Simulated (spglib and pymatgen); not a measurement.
## Tc$_{3}$N structure problem

Consider the following.

```
CELL_PARAMETERS angstrom
      2.79779     0.00000     0.00000
     -1.39889     2.42296     0.00000
      0.00000     0.00000     7.03934
ATOMIC_POSITIONS crystal
  Tc 0.00000 0.00000 0.50000
  Tc 0.66667 0.33333 0.80333
  Tc 0.66667 0.33333 0.19667
  N  0.00000 0.00000 0.00000
```

What is the symmetry of this crystal? Give space group, standard cell and sites.

Hexagonal, point group -6m2, Pearson symbol hP4; the primitive cell holds 4 atoms. Sites, in one of the equivalent choices of origin:

Space group P-6m2 (No. 187); a = b = 2.798 Å, c = 7.039 Å, α = β = 90.00°, γ = 120.00°

```
atom  site  symmetry       x       y       z
----  ----  --------  ------  ------  ------
Tc      1b      -6m2  0.0000  0.0000  0.5000
Tc      2i       3m.  0.6667  0.3333  0.1967
N       1a      -6m2  0.0000  0.0000  0.0000
```

The structure is the DFT-relaxed one (GGA, GGA+U or r2SCAN) of Materials Project entry mp-1017987. (spglib and pymatgen; tolerance 0.01 Å.)
